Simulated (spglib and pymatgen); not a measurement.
```cif
data_Fe4K2P4
_chemical_formula_sum 'K2 Fe4 P4'
_space_group_name_H-M_alt 'I4/mmm'
_space_group_IT_number 139
_space_group_name_Hall '-I 4 2'
_cell_length_a 3.76326
_cell_length_b 3.76326
_cell_length_c 12.56483
_cell_angle_alpha 90.000
_cell_angle_beta 90.000
_cell_angle_gamma 90.000
loop_
_atom_site_label
_atom_site_type_symbol
_atom_site_symmetry_multiplicity
_atom_site_Wyckoff_symbol
_atom_site_fract_x
_atom_site_fract_y
_atom_site_fract_z
_atom_site_occupancy
K1 K 2 a 0.00000 0.00000 0.00000 1
Fe1 Fe 4 d 0.00000 0.50000 0.25000 1
P1 P 4 e 0.00000 0.00000 0.33507 1
```

Question: What layers does a cut along (101) meet, and what is the surface unit cell?

Answer: Surface mesh 3.763 Å × 6.823 Å, angle 106.0°, area 24.68 Å². The stacking repeats (up to a lateral shift) every 3.605 Å. Layers (atoms within 0.1 Å grouped), per mesh:

| layer | height (Å) | atoms | gap to next (Å) |
|---|---|---|---|
| 1 | 0.00 | P | 0.31 |
| 2 | 0.31 | Fe | 0.90 |
| 3 | 1.21 | K | 0.90 |
| 4 | 2.11 | Fe | 0.31 |
| 5 | 2.42 | P | 1.19 |

The structure is the DFT-relaxed one (GGA, GGA+U or r2SCAN) of Materials Project entry mp-1206409. Analysis: spglib and pymatgen, 0.01 Å.
